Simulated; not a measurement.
# SiC (zinc blende, 3C), cut as [100] wire, round, centred on atom, 0.80 nm across, Si9C12H12: energy against strain

Level of theory: PBE (plane waves to 420 eV, PAW).

Model cells with vacuum, atoms relaxed in the symmetry of the start, period strained and held; no spin polarisation, no spin-orbit coupling. Energies count from the lowest member. All 7 runs at hand. Cells whose bonds changed on relaxing are not counted.

```
strain ε (%)  energy (meV/atom)   fit  residual
------------  -----------------  ----  --------
-5.0                        1.8   1.8       0.0
-3.0                        0.0   0.0       0.0
-1.5                        1.8   1.8       0.0
0.0                         6.3   6.3       0.0
1.5                        13.6  13.6       0.0
3.0                        23.6  23.6       0.0
```

Least squares on these 6 rows with a + b·ε + c·ε² gives a = 6.329, b = 3.936, c = 0.6064; the standard error (residuals over rows less coefficients) is 0.02 meV/atom. The parabola has its minimum at ε = -3.2 %.

Question: One run of the series is withheld: strain ε (%) 5.0. What does the fit predict for it, and what does the run give?

Answer: The fit gives 41.2 meV/atom; the run gives 41.1 meV/atom. The fit is high by 0.1 meV/atom, a miss in the last digit. The row lies beyond the fitted range.
